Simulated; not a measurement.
Band structure of NiS2 (P1, 3 atoms in the cell).

```yaml
crystal:
  lattice:
    - [0.00000, 2.84673, 2.84673]
    - [2.84673, 0.00000, 2.84673]
    - [2.84673, 2.84673, 0.00000]
  atoms:
    - { symbol: Ni, position: [0.99401, 0.00847, 0.97771], spin: 2.0 }
    - { symbol: S, position: [0.24837, 0.23639, 0.27566] }
    - { symbol: S, position: [0.75762, 0.75514, 0.74663] }
```
(The spins are starting values, not results.)

Method: PBEsol, PAW files made with PBE (plane waves).

Settings: basis.ecutwfc = 420 eV; kpoints.mp_grid.grid = 5 5 5; hamiltonian.xc = pbesol; hamiltonian.pseudopotentials = {kind: paw} (the program's default PAW files); magnetization.spin_polarized = true; scf.occupations.method = gaussian; scf.occupations.width = 0.1 eV; kpoints.band_path.npoints = 8.

The starting cell comes from a database of computed structures (which also holds hypothetical and non-ambient phases and stackings), without a prior relaxation at this level. Its atoms were displaced at random from the sites of space group no. 225. The moments shrank to a small part of their start, a low-spin state that need not be the lowest.

Levels in eV from the Fermi level, bands 12 to 19 of the first spin channel:
| point | 12 | 13 | 14 | 15 | 16 | 17 | 18 | 19 |
|---|---|---|---|---|---|---|---|---|
| Γ | -0.96 | -0.69 | -0.54 | -0.37 | -0.37 | -0.34 | 3.47 | 3.57 |
| X | -2.42 | -2.23 | -1.81 | 1.34 | 1.42 | 1.52 | 2.23 | 7.79 |
| W | -2.27 | -1.99 | -1.17 | -1.11 | 1.03 | 1.87 | 4.25 | 5.16 |
| K | -2.28 | -2.11 | -1.49 | -0.06 | 0.59 | 1.50 | 3.44 | 7.13 |
| L | -3.18 | -2.40 | -2.35 | -1.58 | -0.28 | -0.01 | 6.42 | 7.45 |
| U | -2.23 | -2.14 | -1.60 | -0.12 | 0.74 | 1.47 | 3.44 | 7.32 |

Bands cross the Fermi level along this path, so the cell is metallic at this level.

The net moment of the cell came out as 0.50 μB.

Keys are those of the program.
